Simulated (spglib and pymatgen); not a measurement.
Space group Cc (No. 9); a = 10.966 Å, b = 10.965 Å, c = 15.898 Å, α = 90.00°, β = 100.10°, γ = 90.00°

```
atom  site  symmetry       x       y       z
----  ----  --------  ------  ------  ------
Tl      4a         1  0.2578  0.4372  0.2606
Tl      4a         1  0.0138  0.6899  0.2705
Tl      4a         1  0.1907  0.0600  0.4938
Tl      4a         1  0.4403  0.1874  0.9865
Ga      4a         1  0.3696  0.1862  0.7135
Ga      4a         1  0.1193  0.0635  0.2139
Ga      4a         1  0.0732  0.3098  0.0389
Ga      4a         1  0.3272  0.5644  0.0377
Se      4a         1  0.4271  0.3134  0.4414
Se      4a         1  0.0189  0.1895  0.3080
Se      4a         1  0.2649  0.0656  0.8089
Se      4a         1  0.4741  0.4275  0.1246
Se      4a         1  0.4708  0.0511  0.6248
Se      4a         1  0.2338  0.1865  0.1260
Se      4a         1  0.1737  0.5608  0.4459
Se      4a         1  0.2123  0.6897  0.1242
```

Task: Which lines does a powder of this crystal give with neutron radiation (λ = 1.5401 Å)?

Result: Simulated powder pattern, neutron, λ = 1.5401 Å (kinematic, ideal powder, no thermal factors, coherent scattering alone; the 30 strongest lines at most, above 1 %, up to 2θ = 90°):

```
2θ (°)  I/Imax (%)             hkl
------  ----------  --------------
11.29           16           (002)
23.08           14        (-2 2 1)
23.10           14           (220)
24.45           24        (-2 2 2)
24.48           24           (221)
27.00           23        (-2 2 3)
27.05           25           (222)
30.45           90        (-2 2 4)
30.51           87           (223)
33.14           21           (041)
43.78           18        (-4 0 6)
43.85           36           (045)
43.91           19           (404)
46.81          100        (-4 4 1)
52.69           17        (-4 0 8)
52.77           34           (047)
52.85           17           (406)
55.11           13        (-2 2 9)
55.21           13           (228)
56.83           29        (-6 2 5)
56.88           28        (-2 6 4)
56.92           30           (263)
56.95           29           (622)
68.35           27        (-8 0 2)
68.37           27           (080)
76.62           19        (-6 6 5)
76.72           18           (662)
84.80           14  (-4 8 6)+(558)
84.89           13           (484)
84.93           14           (843)
```

Coordinates from mp-680555 of the Materials Project (computed, not measured). Analysis: spglib and pymatgen, 0.01 Å.
